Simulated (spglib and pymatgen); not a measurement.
Space group I4/mmm (No. 139); a = 4.004 Å, b = 4.004 Å, c = 10.275 Å, α = 90.00°, β = 90.00°, γ = 90.00°

```tsv
atom	site	symmetry	x	y	z
Ho	2a	4/mmm	0.0000	0.0000	0.0000
Cu	4d	-4m2	0.0000	0.5000	0.2500
Ge	4e	4mm	0.0000	0.0000	0.3814
```

### Question
Describe the stacking of atomic layers parallel to (101) and the surface mesh of an ideal cut.

### Answer
Surface mesh 4.004 Å × 5.866 Å, angle 110.0°, area 22.08 Å². The stacking repeats (up to a lateral shift) every 3.731 Å. Layers (atoms within 0.1 Å grouped), per mesh:

| layer | height (Å) | atoms | gap to next (Å) |
|---|---|---|---|
| 1 | 0.00 | Cu | 0.49 |
| 2 | 0.49 | Ge | 0.89 |
| 3 | 1.38 | Ge | 0.49 |
| 4 | 1.87 | Cu | 0.93 |
| 5 | 2.80 | Ho | 0.93 |

Coordinates from mp-4539 of the Materials Project (computed, not measured). Worked out with spglib and pymatgen to 0.01 Å.
